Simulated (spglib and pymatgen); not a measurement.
A powder of Pr2MgNi9 is trigonal.

Simulated powder pattern, Mo Kα, λ = 0.71073 Å (kinematic, ideal powder, no thermal factors, no anomalous dispersion; the 18 strongest lines at most, above 1 %, up to 2θ = 45°):

```
2θ (°)  I/Imax (%)
------  ----------
10.02          9.5
12.66           11
15.14           24
16.37           33
16.50           23
19.00           34
19.23           15
19.28          100
20.33           21
20.75           18
20.91          9.3
27.84          8.9
28.63          9.4
29.21          9.9
30.36           25
30.55          9.7
33.08           22
39.14           14
```

### Question
What lattice and cell parameters give these lines?

### Answer
Centring R, a = b = 4.9925 Å, c = 24.1615 Å, α = β = 90.00°, γ = 120.00°. Lines: 10.02° (0 1 -1 2), 12.66° (0 1 -1 5), 15.14° (1 0 -1 7), 16.37° (1 1 -2 0), 16.50° (0 1 -1 8), 19.00° (0 2 -2 1), 19.23° (2 0 -2 2), 19.28° (1 1 -2 6), 20.33° (0 0 0 12), 20.75° (2 0 -2 5), 20.91° (0 1 -1 11), 27.84° (2 1 -3 7), 28.63° (1 2 -3 8), 29.21° (0 2 -2 13), 30.36° (0 3 -3 6)+(3 0 -3 6), 30.55° (2 0 -2 14), 33.08° (2 2 -4 0), 39.14° (2 2 -4 12). The structure behind the pattern has space group R3m, hexagonal axes (No. 160); the lines alone need not fix it.

The structure is the DFT-relaxed one (GGA, GGA+U or r2SCAN) of Materials Project entry mp-1219964. Worked out with spglib and pymatgen to 0.01 Å.
